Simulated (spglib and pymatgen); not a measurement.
Space group P2/m (No. 10); a = 7.411 Å, b = 4.341 Å, c = 7.691 Å, α = γ = 90.00°, β = 107.77°

```json
[
 {"atom": "Ca", "site": "1g", "symmetry": "2/m", "x": "0.5000", "y": "0.0000", "z": "0.5000"},
 {"atom": "Lu", "site": "1a", "symmetry": "2/m", "x": "0.0000", "y": "0.0000", "z": "0.0000"},
 {"atom": "Lu", "site": "1e", "symmetry": "2/m", "x": "0.5000", "y": "0.5000", "z": "0.0000"},
 {"atom": "Te", "site": "2n", "symmetry": "m", "x": "0.2380", "y": "0.5000", "z": "0.2388"},
 {"atom": "Te", "site": "2m", "symmetry": "m", "x": "0.7441", "y": "0.0000", "z": "0.2325"}
]
```

Task: Which reflections appear in the electron diffraction pattern down [110]?

Result: one of each Friedel pair, out to 0.62 1/Å (kinematic intensities, thin crystal, no double diffraction; above 0.5 % of the strongest):

| hkl | g (1/Å) | d (Å) | I (%) |
|---|---|---|---|
| 001 | 0.137 | 7.324 | 15 |
| 1 -1 0 | 0.270 | 3.698 | 4.5 |
| 002 | 0.273 | 3.662 | 3.9 |
| 1 -1 -1 | 0.283 | 3.536 | 4.3 |
| 1 -1 1 | 0.322 | 3.107 | 100 |
| 1 -1 -2 | 0.352 | 2.839 | 2.1 |
| 1 -1 2 | 0.414 | 2.416 | 9.8 |
| 1 -1 -3 | 0.453 | 2.206 | 57 |
| 1 -1 3 | 0.526 | 1.902 | 1.2 |
| 2 -2 -1 | 0.536 | 1.865 | 2.9 |
| 2 -2 0 | 0.541 | 1.849 | 1.5 |
| 004 | 0.546 | 1.831 | 39 |
| 2 -2 -2 | 0.566 | 1.768 | 39 |
| 1 -1 -4 | 0.569 | 1.756 | 7.1 |
| 2 -2 1 | 0.579 | 1.728 | 0.6 |
| 2 -2 -3 | 0.624 | 1.602 | 3.9 |

Structure: Materials Project mp-1227408, relaxed with DFT. By spglib and pymatgen, symprec 0.01 Å.
